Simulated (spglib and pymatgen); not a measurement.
Sm$_{2}$Zr$_{2}$O$_{7}$: a form to analyse

A powder of Sm$_{2}$Zr$_{2}$O$_{7}$ is cubic.

Simulated powder pattern, Cu Kα, λ = 1.54184 Å (kinematic, ideal powder, no thermal factors, no anomalous dispersion; the 18 strongest lines at most, above 1 %, up to 2θ = 90°):

```
2θ (°)  I/Imax (%)
------  ----------
14.44          5.2
27.85          2.2
29.12          100
33.75           31
36.88          6.1
44.31          2.4
48.47           49
50.85          1.8
57.55           43
60.37          9.7
70.98          7.1
72.88          1.0
78.49           18
80.94           14
```

Problem. Index the lines and give the lattice centring and cell parameters.

Solution. With 1/d² = (h² + k² + l²)/a², the values of sin²θ stand in the ratios 3 : 11 : 12 : 16 : 19 : 27 : 32 : 35 : 44 : 48 : 64 : 67 : 76 : 80. Centring F, a = b = c = 10.6232 Å, α = β = γ = 90.00°. Lines: 14.44° (111), 27.85° (311), 29.12° (222), 33.75° (400), 36.88° (331), 44.31° (511)+(333), 48.47° (440), 50.85° (531), 57.55° (622), 60.37° (444), 70.98° (800), 72.88° (733), 78.49° (662), 80.94° (840). The structure behind the pattern has space group Fd-3m, origin choice 1 (No. 227); the lines alone need not fix it.

The structure is the DFT-relaxed one (GGA, GGA+U or r2SCAN) of Materials Project entry mp-4408. Worked out with spglib and pymatgen to 0.01 Å.
